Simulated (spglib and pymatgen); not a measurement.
HoAlB₁₄: orthorhombic, a = 5.9080 Å, b = 10.4793 Å, c = 8.2364 Å, α = 90.00°, β = 90.00°, γ = 90.00°.

Problem. Compute d for (-1 3 1) and (-2 3 0) and their interplanar angle.

Solution. d(-1 3 1) = 2.825 Å, d(-2 3 0) = 2.256 Å, angle between normals 27.5°; both lie in the zone [-3 -2 3].

Problem. Compute d for (-2 -1 3) and (3 0 -2) and their interplanar angle.

Solution. d(-2 -1 3) = 1.975 Å, d(3 0 -2) = 1.777 Å, angle between normals 156.0°; both lie in the zone [253].

Problem. Give the spacings of the planes (3 3 -2) and (2 1 -1) and the angle between them.

Solution. d(3 3 -2) = 1.584 Å, d(2 1 -1) = 2.688 Å, angle between normals 13.3°; both lie in the zone [-1 -1 -3].

The structure is the DFT-relaxed one (GGA, GGA+U or r2SCAN) of Materials Project entry mp-569726. Worked out with spglib and pymatgen to 0.01 Å.
